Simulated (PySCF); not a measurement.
Gas-phase reaction: AlH2Cl + Al → Cl + 2 AlH

Method: PySCF energies plus ideal-gas RRHO corrections (1 bar). † marks an energy on the PBE0/def2-TZVP geometry and frequencies. MP2 freezes the core. Open shells (unrestricted): Al (multiplicity 2), Cl (multiplicity 2); the rest are closed-shell singlets. Spin-orbit splitting is ignored; it lowers the true energy and changes the entropy of Al, Cl. AlH2Cl: computed as isolated molecules; such fragments, hydroxides, amides, oligomers or adducts are transient or little studied in the gas. MP2 isn't extrapolated to the basis-set limit.

MP2/def2-SVP† gives ΔH°(298 K) = 413 kJ.

Task: What do MP2/def2-TZVPP†, PBE0/def2-QZVP†, BLYP/def2-TZVP† give?

Result: MP2/def2-TZVPP†: 431 kJ; PBE0/def2-QZVP†: 419 kJ; BLYP/def2-TZVP†: 380 kJ. For scale, ΔH°(298 K) is 413 kJ at this level, 399 kJ at ωB97M-V/def2-TZVP†, and runs from 354 to 455 kJ over the 20 levels computed.
